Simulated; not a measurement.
Defect: interstitial H in CaMoO4 (I4_1/a), charge state +1. Computed with PBE, PAW (plane waves to 420 eV).

96-site cell at the relaxed PBE lattice, the Γ point alone, smearing 0.01 eV, spin-restricted, no finite-size correction. Static, classical nuclei. The charge state is imposed; whether it is stable for some Fermi level was not computed. Sites that were not tried may lie lower.

Image 4 of the converged band (H moves alone to another site (a rearrangement that moves the defect's centre by under 1 Å)), 0.063 eV above the start, with the true forces in eV/Å:

```xyz
97
Lattice="10.569 0.000 0.000 0.000 10.569 0.000 0.000 0.000 11.569" Properties=species:S:1:pos:R:3:forces:R:3 pbc="T T T"
Ca     2.634     2.663    -0.025    0.0002   -0.0011   -0.0015
Ca     2.652     7.908    -0.028   -0.0018   -0.0026   -0.0039
Ca     7.923     2.654    -0.001    0.0018   -0.0013    0.0032
Ca     7.932     7.919    -0.002    0.0025    0.0021    0.0012
Ca     2.639    -0.019     2.681   -0.0069   -0.0400    0.0079
Ca     2.644     5.301     2.849    0.0073    0.0300    0.0011
Ca     7.925     0.000     2.872    0.0041   -0.0082   -0.0062
Ca     7.928     5.289     2.887    0.0017    0.0062   -0.0031
Mo    -0.010     0.010    -0.025   -0.0037    0.0060    0.0001
Mo    -0.003     5.300     0.003   -0.0007    0.0079    0.0003
Mo     5.299    -0.009    -0.025   -0.0056    0.0041    0.0060
Mo     5.287     5.272     0.004   -0.0126    0.0082    0.0005
Mo    -0.006     2.672     2.887    0.0054   -0.0123    0.0016
Mo     0.010     7.960     2.862   -0.0182   -0.0222   -0.0017
Mo     5.274     2.611     2.863   -0.0160   -0.0222   -0.0063
Mo     5.293     7.902     2.883   -0.0105    0.0047    0.0087
O      1.865     3.927     4.801   -0.0002    0.0108    0.0278
O      1.982     9.463     4.889   -0.0614   -0.2108   -0.0307
O      7.137     3.928     4.808   -0.0021   -0.0005   -0.0017
O      7.188     9.204     4.816   -0.0047    0.0072   -0.0002
O      3.980     1.844     1.895    0.0033   -0.0051    0.0111
O      4.001     7.144     1.905    0.0033    0.0019   -0.0070
O      9.279     1.880     1.934    0.0046   -0.0057    0.0059
O      9.288     7.153     1.932    0.0065    0.0089   -0.0012
O      3.286     1.024     4.907   -0.0068   -0.1039   -0.0017
O      3.411     6.663     4.790    0.0071   -0.0148   -0.0249
O      8.670     1.371     4.814    0.0027   -0.0010   -0.0021
O      8.713     6.647     4.811   -0.0003   -0.0035    0.0000
O      1.283     3.431     1.912    0.0015    0.0025    0.0090
O      1.303     8.721     1.885    0.0007   -0.0048   -0.0095
O      6.564     3.421     1.934    0.0056    0.0079   -0.0024
O      6.581     8.691     1.929    0.0059   -0.0039   -0.0075
O      0.786     1.420     3.894    0.0261    0.0142    0.0160
O      0.824     6.748     3.890   -0.0240   -0.0357   -0.0201
O      6.005     1.317     3.845   -0.0090    0.0067   -0.0020
O      6.052     6.602     3.850    0.0068    0.0004   -0.0033
O      1.271     0.802     0.940   -0.0005   -0.0019    0.0074
O      1.281     6.071     0.982    0.0031   -0.0058   -0.0059
O      6.564     0.778     0.963   -0.0037   -0.0003    0.0070
O      6.576     6.054     0.961    0.0019   -0.0013    0.0002
O      4.439     3.802     3.905   -0.0268   -0.0304    0.0270
O      4.520     9.169     3.874    0.0144    0.0097   -0.0206
O      9.804     3.972     3.850    0.0073   -0.0033    0.0076
O      9.841     9.256     3.838   -0.0157    0.0057    0.0023
O      4.003     4.500     0.984    0.0082   -0.0018    0.0026
O      4.017     9.768     0.938    0.0024    0.0027   -0.0086
O      9.278     4.517     0.960   -0.0001   -0.0028    0.0019
O      9.294     9.795     0.963   -0.0024    0.0026   -0.0062
Ca    -0.093     0.001     5.793    0.0103   -0.0334   -0.0183
Ca    -0.016     5.318     5.779   -0.0072    0.0339    0.0161
Ca     5.387    -0.028     5.809    0.0227   -0.0450    0.0160
Ca     5.298     5.283     5.769   -0.0083    0.0252   -0.0110
Ca    -0.026     2.671     8.710   -0.0096    0.0030    0.0113
Ca     0.007     7.945     8.683    0.0079   -0.0031   -0.0116
Ca     5.287     2.625     8.693    0.0053   -0.0052    0.0114
Ca     5.301     7.905     8.699   -0.0147    0.0015   -0.0188
Mo     2.580     2.608     5.734   -0.0321    0.0820    0.0120
Mo     2.683     7.981     5.741   -0.0441    0.0228   -0.0113
Mo     7.913     2.659     5.795    0.0019   -0.0125   -0.0036
Mo     7.941     7.917     5.798    0.0065   -0.0134    0.0061
Mo     2.646     0.002     8.722    0.0164    0.0010   -0.0086
Mo     2.641     5.287     8.678    0.0076   -0.0100   -0.0121
Mo     7.931     0.003     8.691    0.0128   -0.0054    0.0010
Mo     7.924     5.286     8.651    0.0160    0.0122    0.0021
O      4.507     1.266    10.579    0.0002    0.0018   -0.0021
O      4.511     6.541    10.584    0.0006   -0.0021   -0.0009
O      9.772     1.298    10.589    0.0001    0.0016   -0.0014
O      9.806     6.592    10.605   -0.0005   -0.0050   -0.0003
O      1.353     4.556     7.682    0.0072   -0.0200   -0.0032
O      1.364     9.844     7.720   -0.0056    0.0136   -0.0101
O      6.633     4.504     7.691   -0.0111   -0.0001   -0.0045
O      6.662     9.782     7.712   -0.0014    0.0023    0.0012
O      0.775     4.030    10.584   -0.0026   -0.0024    0.0026
O      0.781     9.308    10.574    0.0021   -0.0058   -0.0008
O      6.049     3.979    10.608    0.0010   -0.0022   -0.0034
O      6.085     9.276    10.586    0.0004    0.0013    0.0003
O      3.927     0.741     7.726   -0.0077    0.0181   -0.0026
O      3.933     6.005     7.682   -0.0021   -0.0089    0.0087
O      9.203     0.789     7.712    0.0013   -0.0020   -0.0017
O      9.217     6.069     7.691   -0.0148   -0.0075    0.0079
O      3.406     3.973     9.619   -0.0039    0.0015   -0.0008
O      3.423     9.259     9.660   -0.0012    0.0007    0.0040
O      8.692     4.009     9.634    0.0011   -0.0042    0.0007
O      8.718     9.293     9.656    0.0021   -0.0003    0.0026
O      3.885     3.316     6.673   -0.0127    0.0037   -0.0195
O      3.969     8.647     6.756    0.0136    0.0288    0.0035
O      9.210     3.431     6.749    0.0023   -0.0010    0.0027
O      9.233     8.700     6.757   -0.0110   -0.0055   -0.0034
O      1.865     1.315     9.656   -0.0015   -0.0006    0.0000
O      1.880     6.599     9.623   -0.0034    0.0045    0.0119
O      7.142     1.283     9.654   -0.0013    0.0037    0.0020
O      7.160     6.563     9.635   -0.0042    0.0001   -0.0049
O      1.321     1.939     6.752    0.0109    0.0121   -0.0059
O      1.384     7.245     6.691   -0.0306   -0.0300    0.0398
O      6.624     1.874     6.756   -0.0050    0.0014   -0.0009
O      6.643     7.143     6.752    0.0072    0.0061   -0.0029
H      2.707     0.129     5.056    0.1788    0.3396    0.0225
```
